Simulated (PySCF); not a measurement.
Gas-phase reaction: 3 CH3CCl3 + C3H6 (propylene) ⇌ 6 CHCl + 3 CH3Cl

Energies from PySCF, thermal terms from the rigid-rotor harmonic-oscillator model, ideal gas at 1 bar. † marks an energy on the PBE0/def2-TZVP geometry and frequencies; other levels use their own. CCSD(T) freezes the core. 6-31G* has spherical d functions here. All species are closed-shell singlets. B3LYP is the form with VWN-RPA correlation. CCSD(T) isn't extrapolated to the basis-set limit; its ΔH°(298 K) is 2149.2 kJ in def2-SVP and 2045.5 kJ in def2-TZVPP. The harmonic model lacks anharmonicity and excited electronic states, which grow with temperature; levels with a mode under 35 cm⁻¹ are left out. Internal rotation in CH3CCl3, C3H6 (propylene) is treated as a harmonic vibration of one conformer, which makes the entropy rough. Warning, large T1 diagnostic: CHCl (CCSD(T)/def2-SVP†, CCSD(T)/def2-TZVPP†).

```csv
level,"ΔE electronic, kJ","ΔH°(298 K), kJ","ΔS°(298 K), J/K","ΔG°(600 K), kJ"
B3LYP/6-31G*,2151,2068,891,1535
B3LYP/def2-TZVP†,2047,1966,888,1435
CCSD(T)/def2-SVP†,2230,2149,888,1618
CCSD(T)/def2-TZVPP†,2126,2045,888,1514
HF/6-31G*,1937,1849,904,1307
PBE/def2-TZVP†,2167,2086,888,1554
PBE0/def2-SVP†,2358,2277,888,1745
r2SCAN/def2-TZVP†,2232,2151,888,1619
ωB97M-V/def2-TZVP†,2162,2081,888,1549
```
ΔH° is lowest at HF/6-31G* and highest at PBE0/def2-SVP†. No reference value is set beside these.
